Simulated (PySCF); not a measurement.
CF3I, SMILES IC(F)(F)F.

Geometry optimised at PBE0-D3(BJ)/def2-SVP. The def2 effective core potentials stand for the cores of I; spin–orbit coupling is left out.

Computed with TDDFT-ωB97X/def2-SVPD (PySCF).

Vertical excitations; the highest root listed may be one member of a degenerate set. The molecule is in vacuum. State labels are in the subgroup Cs.

Question: Estimate the UV-visible absorptions. (An estimate is asked for; the answer gives what the named calculation found.)

Answer: 
```
state  symmetry  energy (eV)  λ (nm)      f                                                                  main pairs
-----  --------  -----------  ------  -----  --------------------------------------------------------------------------
S1           A'         4.70     264  0.000                                                  HOMO→LUMO (degenerate set)
S2           A"         4.70     264  0.000                                                HOMO−1→LUMO (degenerate set)
S3           A"         7.93     156  0.193                               HOMO−1→LUMO+1, HOMO−1→LUMO+2 (degenerate set)
S4           A'         7.93     156  0.193                                   HOMO→LUMO+1, HOMO→LUMO+2 (degenerate set)
S5           A'         8.21     151  0.275                                                            HOMO−2→LUMO 79 %
S6           A"         8.86     140  0.000     HOMO→LUMO+3, HOMO−1→LUMO+4, HOMO→LUMO+5, HOMO−1→LUMO+6 (degenerate set)
S7           A'         8.86     140  0.000     HOMO−1→LUMO+3, HOMO→LUMO+4, HOMO−1→LUMO+5, HOMO→LUMO+6 (degenerate set)
S8           A"         8.98     138  0.000  HOMO−1→LUMO+4 31 %, HOMO→LUMO+3 31 %, HOMO−1→LUMO+6 17 %, HOMO→LUMO+5 17 %
S9           A'         9.18     135  0.102                                        HOMO→LUMO+4 46 %, HOMO−1→LUMO+3 46 %
S10          A"         9.23     134  0.014                                      HOMO−1→LUMO+2 77 %, HOMO−1→LUMO+1 15 %
T1           A'         4.03     308      0                                                  HOMO→LUMO (degenerate set)
T2           A"         4.03     308      0                                                HOMO−1→LUMO (degenerate set)
T3           A'         5.98     207      0                                                            HOMO−2→LUMO 92 %
T4           A'         7.90     157      0                                          HOMO→LUMO+1 81 %, HOMO→LUMO+2 13 %
```
Triplets are in the Tamm–Dancoff approximation, which puts them higher than full response would, so one can lie above its singlet here.
